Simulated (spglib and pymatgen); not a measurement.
# In structure problem

```
CELL_PARAMETERS angstrom
     -1.88253     1.88253     1.88253
      1.88253    -1.88253     1.88253
      1.88253     1.88253    -1.88253
ATOMIC_POSITIONS crystal
  In 0.00000 0.00000 0.00000
```

Problem. Give the reciprocal lattice vectors (with 2π) and the volume of the Brillouin zone.

Solution. rows in 1/Å:
```
0.0000  1.6688  1.6688
1.6688  0.0000  1.6688
1.6688  1.6688  0.0000
```

Zone volume 9.295 Å⁻³.

Problem. How many irreducible k-points remain of a Γ-centred 8×8×8 mesh, with time reversal?

Solution. 29 of 512.

Problem. Which high-symmetry points and path would a band plot use?

Solution. This is not unique; one that fits is the path of Hinuma et al. (seekpath, lattice type cI1): Γ–H, H–N, N–Γ, Γ–P, P–H, P–N.

| point | k1 | k2 | k3 |
|---|---|---|---|
| Γ | 0.0000 | 0.0000 | 0.0000 |
| H | 0.5000 | -0.5000 | 0.5000 |
| N | 0.0000 | 0.0000 | 0.5000 |
| P | 0.2500 | 0.2500 | 0.2500 |

The structure is the DFT-relaxed one (GGA, GGA+U or r2SCAN) of Materials Project entry mp-1184478. Analysis: spglib and pymatgen, 0.01 Å.
